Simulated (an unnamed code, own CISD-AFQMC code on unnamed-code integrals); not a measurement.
CHAlN, SMILES `N#[C][AlH-]` (excited triplet) (charge -1, multiplicity 3). This triplet is an excited state, 0.83 eV above the relaxed singlet at the level composite: frozen-core CCSD(T) with HF/aug-cc-pVQZ and the correlation energy extrapolated as X^-3 from aug-cc-pVTZ and aug-cc-pVQZ, plus CCSDT(Q) minus CCSD(T) in aug-cc-pVDZ // B3LYP-D3(BJ)/def2-TZVPD (unnamed code).

Cartesian coordinates (Å):
SMILES: N#[C][AlH-]
```xyz
4

N      1.9964    -0.4385     0.7534
C      0.9196    -0.0348     0.5673
Al    -0.8603     0.7620     0.2642
H     -2.0556    -0.2886     0.0283
```
Charge -1, spin multiplicity 3.

Frozen-core energies in aug-cc-pVDZ from the unnamed code at a geometry from B3LYP-D3(BJ)/def2-TZVPD; the HF reference has <S^2> = 2.04 and the T1 diagnostic is 0.024.

```json
[
 {"level": "HF", "energy (Ha)": "-334.82597"},
 {"level": "MP2", "energy (Ha)": "-335.16442"},
 {"level": "CCSD", "energy (Ha)": "-335.18478"}
]
```

Estimate the energies of CCSD(T), CCSDT, phaseless AFQMC, CISD trial (own CISD-AFQMC code on the unnamed code integrals; ±0.39 mHa) and CCSDT(Q), and give each level's difference from CCSDT(Q).


| level | energy (Ha) | difference from CCSDT(Q) (mHa) |
|---|---|---|
| MP2 | -335.16442 | 39.51 |
| CCSD | -335.18478 | 19.16 |
| CCSD(T) | -335.20141 | 2.52 |
| CCSDT | -335.20213 | 1.80 |
| phaseless AFQMC, CISD trial (own CISD-AFQMC code on the unnamed code integrals; ±0.39 mHa) | -335.20351 | 0.43 |
| CCSDT(Q) | -335.20394 | 0.00 |
